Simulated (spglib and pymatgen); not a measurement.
```cif
data_Cs4O4Tl4
_chemical_formula_sum 'Cs4 Tl4 O4'
_space_group_name_H-M_alt 'C2/m'
_space_group_IT_number 12
_space_group_name_Hall '-C 2y'
_cell_length_a 14.26347
_cell_length_b 3.79051
_cell_length_c 6.62658
_cell_angle_alpha 90.000
_cell_angle_beta 106.280
_cell_angle_gamma 90.000
loop_
_atom_site_label
_atom_site_type_symbol
_atom_site_symmetry_multiplicity
_atom_site_Wyckoff_symbol
_atom_site_fract_x
_atom_site_fract_y
_atom_site_fract_z
_atom_site_occupancy
Cs1 Cs 4 i 0.12157 0.00000 0.34356 1
Tl1 Tl 4 i 0.35019 0.00000 0.14021 1
O1 O 4 i 0.25207 0.50000 0.20372 1
```

### Question
Treat the ions as point charges Cs +1, Tl +1, O -2: what are the Madelung potentials and the lattice sum per formula unit?

### Answer
Ewald energy -23.31 eV per CsTlO (-2249 kJ/mol). Potentials: Cs (4i) -7.58 V, Tl (4i) -12.63 V, O (4i) 13.20 V (zero of potential: the cell average). This is the point-charge term alone, without repulsion, polarisation or covalency.

The structure is the DFT-relaxed one (GGA, GGA+U or r2SCAN) of Materials Project entry mp-1205877. By spglib and pymatgen, symprec 0.01 Å.
